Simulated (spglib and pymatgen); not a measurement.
# MnCuPt₆: one structure

The cell below is in an arbitrary setting: basis, origin, orientation and order of atoms are not standard.

```cif
data_CuMnPt6
_chemical_formula_sum 'Cu1 Mn1 Pt6'
_space_group_name_H-M_alt 'P 1'
_space_group_IT_number 1
_cell_length_a 9.59904
_cell_length_b 9.59904
_cell_length_c 13.57509
_cell_angle_alpha 19.471
_cell_angle_beta 19.471
_cell_angle_gamma 33.557
loop_
_space_group_symop_operation_xyz
  'x, y, z'
loop_
_atom_site_label
_atom_site_type_symbol
_atom_site_fract_x
_atom_site_fract_y
_atom_site_fract_z
_atom_site_occupancy
Cu1 Cu 0.40516 0.41620 0.22173 1
Mn1 Mn 0.40516 0.41620 0.72173 1
Pt1 Pt 0.40516 0.91620 0.22173 1
Pt2 Pt 0.90516 0.91620 0.22173 1
Pt3 Pt 0.90516 0.41620 0.72173 1
Pt4 Pt 0.90516 0.41620 0.22173 1
Pt5 Pt 0.40516 0.91620 0.72173 1
Pt6 Pt 0.90516 0.91620 0.72173 1
```

Problem. What is the symmetry of this crystal? Give space group, standard cell and sites.

Solution. Cubic, point group m-3m, Pearson symbol cF32; the primitive cell holds 8 atoms. Sites, in one of the equivalent choices of origin:

Space group Fm-3m (No. 225); a = b = c = 7.838 Å, α = β = γ = 90.00°

```
atom  site  symmetry       x       y       z
----  ----  --------  ------  ------  ------
Mn      4b      m-3m  0.5000  0.5000  0.5000
Cu      4a      m-3m  0.0000  0.0000  0.0000
Pt     24d      m.mm  0.0000  0.2500  0.2500
```

The structure is the DFT-relaxed one (GGA, GGA+U or r2SCAN) of Materials Project entry mp-1206110. By spglib and pymatgen, symprec 0.01 Å.
